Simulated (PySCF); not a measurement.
Gas-phase reaction: 2 (CH3)3SiF = vinylsilane + Si(CH3)4 + 2 F

Method: PySCF energies plus ideal-gas RRHO corrections (1 bar). † marks an energy on the PBE0/def2-TZVP geometry and frequencies; other levels use their own. CCSD(T) freezes the core. 6-31G* has spherical d functions here. Open shells (unrestricted): F (multiplicity 2, electronic degeneracy 6); the rest are closed-shell singlets. Spin-orbit splitting is ignored; it lowers the true energy and changes the entropy of F. CCSD(T) isn't extrapolated to the basis-set limit. The harmonic model lacks anharmonicity and excited electronic states, which grow with temperature; levels with a mode under 35 cm⁻¹ are left out. Internal rotation in (CH3)3SiF, vinylsilane, Si(CH3)4 is treated as a harmonic vibration of one conformer, which makes the entropy rough.

ΔH° and ΔS° at 298 K: CCSD(T)/def2-SVP† 1059 kJ, 259 J/K; HF/6-31G* 887 kJ, 260 J/K; M06-2X/def2-TZVP† 1177 kJ, 259 J/K.

Task: With the heat capacities included, give log10 K (1 bar) at 600, 800, 1800, 2000, 2500 K from CCSD(T)/def2-SVP†, HF/6-31G*, M06-2X/def2-TZVP†.

Result: 
```
T (K)  CCSD(T)/def2-SVP†  HF/6-31G*  M06-2X/def2-TZVP†
-----  -----------------  ---------  -----------------
600                -78.6      -63.6              -88.9
800                -55.5      -44.3              -63.3
1800               -17.1      -12.0              -20.5
2000               -14.0       -9.5              -17.1
2500                -8.5       -4.8              -11.0
```
